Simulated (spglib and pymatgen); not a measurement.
```cif
data_Ba4Bi2O12Pr2
_chemical_formula_sum 'Ba4 Pr2 Bi2 O12'
_space_group_name_H-M_alt 'C2/m'
_space_group_IT_number 12
_space_group_name_Hall '-C 2y'
_cell_length_a 10.83400
_cell_length_b 6.27123
_cell_length_c 6.31072
_cell_angle_alpha 90.000
_cell_angle_beta 125.243
_cell_angle_gamma 90.000
loop_
_atom_site_label
_atom_site_type_symbol
_atom_site_symmetry_multiplicity
_atom_site_Wyckoff_symbol
_atom_site_fract_x
_atom_site_fract_y
_atom_site_fract_z
_atom_site_occupancy
Ba1 Ba 4 i 0.24842 0.00000 0.74174 1
Pr1 Pr 2 a 0.00000 0.00000 0.00000 1
Bi1 Bi 2 d 0.00000 0.50000 0.50000 1
O1 O 4 i 0.26264 0.00000 0.19316 1
O2 O 8 j 0.03796 0.26015 0.30137 1
```

Question: Do the factor-group analysis of the Γ-point phonons.

Answer: Point group 2/m, 10 atoms in the primitive cell, 30 modes. Γ = 7Ag + 5Bg + 7Au + 11Bu. Acoustic: Au + 2Bu. IR active: 6Au + 9Bu. Raman active: 7Ag + 5Bg. Silent: none. (Labels as in phonopy's character tables, standard setting.)

Question: Can this crystal be polar, piezoelectric or chiral, and how many independent tensor components has it?

Answer: 
```
Property                                                                                                    Result
------------------------  ----------------------------------------------------------------------------------------
Point group                                                                                                    2/m
Centre of inversion                                                                                            yes
Chiral (Sohncke) group                                                                                          no
Spontaneous polarisation                                                                                 forbidden
Dielectric tensor                                                       4 independent; non-zero ε11, ε22, ε33, ε13
Piezoelectric tensor                                                                                      all zero
Elastic tensor            13 independent; non-zero C11, C12, C13, C15, C22, C23, C25, C33, C35, C44, C46, C55, C66
```

(Cartesian frame: b along y, a along x; Voigt indices.)

Coordinates from mp-1214573 of the Materials Project (computed, not measured). By spglib and pymatgen, symprec 0.01 Å.
